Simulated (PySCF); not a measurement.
Gas-phase reaction: In2O + 3 Cl = 2 InCl + ClO

Method: PySCF energies (xtb for GFN2) plus ideal-gas RRHO corrections (1 bar). † marks an energy on the PBE0/def2-TZVP geometry and frequencies; other levels use their own. Open shells (unrestricted): Cl (multiplicity 2, electronic degeneracy 6), ClO (multiplicity 2, electronic degeneracy 4); the rest are closed-shell singlets. GFN2 has no spin-polarisation term. Spin-orbit splitting is ignored; it lowers the true energy and changes the entropy of Cl, ClO. B3LYP is the form with VWN-RPA correlation. In: scalar-relativistic def2 core potential, no spin-orbit coupling. The harmonic model lacks anharmonicity and excited electronic states, which grow with temperature; levels with a mode under 35 cm⁻¹ are left out. Soft modes under 120 cm⁻¹ make the harmonic entropy rough for In2O.

```
level               ΔE electronic, kJ  ΔH°(298 K), kJ  ΔS°(298 K), J/K  ΔG°(2000 K), kJ
------------------  -----------------  --------------  ---------------  ---------------
B3LYP/def2-TZVP†                 -383            -386              -86             -184
GFN2-xTB                         -373            -374              -79             -187
M06-2X/def2-TZVP†                -393            -395              -86             -193
PBE/def2-SVP                     -412            -414              -91             -204
PBE/def2-TZVP†                   -436            -438              -86             -236
PBE0/def2-QZVP†                  -413            -415              -86             -213
PBE0/def2-SVP†                   -384            -386              -86             -184
PBE0/def2-TZVP                   -412            -415              -86             -213
r2SCAN/def2-TZVP†                -411            -413              -86             -211
ωB97M-V/def2-TZVP†               -400            -402              -86             -200
ωB97X-V/def2-TZVP†               -395            -397              -86             -195
```
ΔH° is lowest at PBE/def2-TZVP† and highest at GFN2-xTB. No reference value is set beside these.
